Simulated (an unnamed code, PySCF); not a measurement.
This singlet lies 0.63 eV below the relaxed triplet at the level frozen-core CCSD(T)/cc-pVTZ // B3LYP-D3(BJ)/def2-TZVP (unnamed code).

B3LYP has the VWN-RPA correlation part, as in Gaussian. 

Z-matrix (Å, degrees):
```
Si
C 1 1.9073
H 2 1.0901 1 113.03
H 2 1.0965 3 108.81 1 122.86
H 2 1.0965 3 108.80 4 114.35
Si 1 2.4110 2 96.95 3 179.96
H 6 1.4896 1 116.47 2 -0.04
H 6 1.4898 7 107.70 4 106.31
H 6 1.4898 7 107.70 8 114.67
```
Charge 0, multiplicity 1.

Question: Predict the total energy, LUMO, dipole moment, HOMO–LUMO gap and HOMO from B3LYP-D3(BJ)/def2-TZVP in PySCF.

Answer: 
```yaml
total_energy: -620.7256 Ha
LUMO: -3.03 eV
dipole_moment: 1.28 D
HOMO–LUMO gap: 2.91 eV
HOMO: -5.94 eV
```
